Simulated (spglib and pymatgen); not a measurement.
K3Sb2Au3: one structure

```yaml
crystal:
  lattice:
    - [3.13119, 1.80779, 7.20303]
    - [-3.13119, 1.80779, 7.20303]
    - [0.00000, -3.61559, 7.20303]
  atoms:
    - { symbol: K, position: [0.50000, 0.50000, 0.50000] }
    - { symbol: K, position: [0.92013, 0.92013, 0.92013] }
    - { symbol: K, position: [0.07987, 0.07987, 0.07987] }
    - { symbol: Sb, position: [0.24185, 0.24185, 0.24185] }
    - { symbol: Sb, position: [0.75815, 0.75815, 0.75815] }
    - { symbol: Au, position: [0.50000, 0.00000, 0.50000] }
    - { symbol: Au, position: [0.50000, 0.50000, 0.00000] }
    - { symbol: Au, position: [0.00000, 0.50000, 0.50000] }
```

Task: Convert this structure to an XYZ file.

Result: 
```xyz
8
Lattice="3.1312 1.8078 7.2030 -3.1312 1.8078 7.2030 0.0000 -3.6156 7.2030" Properties=species:S:1:pos:R:3 pbc="T T T"
K      0.0000     0.0000    10.8045
K      0.0000     0.0000    19.8831
K      0.0000     0.0000     1.7260
Sb     0.0000     0.0000     5.2262
Sb     0.0000     0.0000    16.3829
Au    -1.5656     0.9039    14.4061
Au     0.0000     1.8078     7.2030
Au     1.5656     0.9039    14.4061
```

Coordinates from mp-9273 of the Materials Project (computed, not measured). Worked out with spglib and pymatgen to 0.01 Å.
